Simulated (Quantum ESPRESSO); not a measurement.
Field gradients of SiO2 from a PBE PAW density (pw.x of a modified build of Quantum ESPRESSO, JTH datasets) with the all-electron reconstruction of Petrilli and co-workers, 22.5 Ha, k-mesh 5×5×3 through Γ:

```xyz
12
Lattice="4.4549 -2.4379 0.0000 4.4549 2.4379 0.0000 -3.3590 0.0000 8.0476" Properties=species:S:1:pos:R:3 pbc="T T T"
Si    -1.0591     0.6730     6.5440
Si     6.6100    -0.6730     1.5035
Si     4.9305     0.6730     5.5273
Si     0.6204    -0.6730     2.5203
O     -0.0811    -0.6090     6.5086
O      5.6320     0.6090     1.5389
O      3.9525    -0.6090     5.5627
O      1.5984     0.6090     2.4848
O      3.6152     2.2183     2.0119
O      1.9357    -2.2183     6.0357
O      2.2275     1.2190     0.0000
O      0.5480    -1.2190     4.0238
```
The geometry is a computed Materials Project entry, not a measured one. It is SiO2 in C2/c; whether this form has been observed was not checked. Stability against distortions was not tested. Forces on the atoms reach 0.17 eV/Å at this level.

Vzz is the sum of three terms, each taken along its main axis: the smooth valence density, the ions (nucleus and frozen core) with the augmentation charges of all other spheres, and the all-electron minus smooth density in the atom's own sphere. The split hangs on the datasets.  Cores are frozen. Against all-electron runs on small test molecules, this scheme's |Vzz| missed by −6 % on Si, −2 to +6 % on O.

```tsv
site	smooth valence density	ions and other spheres	own sphere	Vzz (a.u.)
Si (atoms 1, 2, 3, 4)	0.015	-0.008	[?]	[?]
O1 (atoms 5, 6, 7, 8)	-0.410	0.648	[?]	[?]
O2 (atoms 9, 10)	-0.442	0.688	[?]	[?]
O3 (atoms 11, 12)	-0.495	0.767	[?]	[?]
```

Problem. What belongs in the gaps?

Solution. 
- Si (atoms 1, 2, 3, 4), own sphere: 0.047
- Si (atoms 1, 2, 3, 4), Vzz (a.u.): 0.054
- O1 (atoms 5, 6, 7, 8), own sphere: 0.675
- O1 (atoms 5, 6, 7, 8), Vzz (a.u.): 0.913
- O2 (atoms 9, 10), own sphere: 0.689
- O2 (atoms 9, 10), Vzz (a.u.): 0.935
- O3 (atoms 11, 12), own sphere: 0.744
- O3 (atoms 11, 12), Vzz (a.u.): 1.015
